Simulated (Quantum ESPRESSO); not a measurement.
```
CaS
1.0
    0.00000     2.88090     2.79533
    2.88090     0.00000     2.79533
    2.88090     2.88090     0.00000
Ca S
1 1
Direct
  0.00000   0.00000   0.00000
  0.50000   0.50000   0.50000
```
The cell was made here from a computed Materials Project entry: strained by -2 % along the cube axis and by +1 % across it, atoms relaxed (PBE without dispersion, pw.x of a modified build of Quantum ESPRESSO, symmetry kept). The parent is CaS in Fm-3m; whether this form has been observed was not checked. Stability against distortions was not tested.

A lattice sum over point charges, one formal value an element (Ca +2, S -2), with no Sternheimer factor, costs far less than a self-consistent run. Taken along the main axis of each site's self-consistent tensor, it gives:

```
site         V along that axis, point charges (a.u.)
-----------  ---------------------------------------
Ca (atom 1)                                   -0.005
S (atom 2)                                     0.005
```

Question: How do the values of the PAW reconstruction of the field gradient on a scalar-relativistic PBE ground state (Quantum ESPRESSO, JTH datasets) compare?

Answer: 
```csv
site,"Vzz, PAW (a.u.)",PAW over point charges
Ca,-0.117,25
S,-0.091,-19
```
Along that axis the sign differs on S.  Cores are frozen. Against all-electron runs on small test molecules, this scheme's |Vzz| missed by −3 % on S. Ca had no test against all-electron runs.
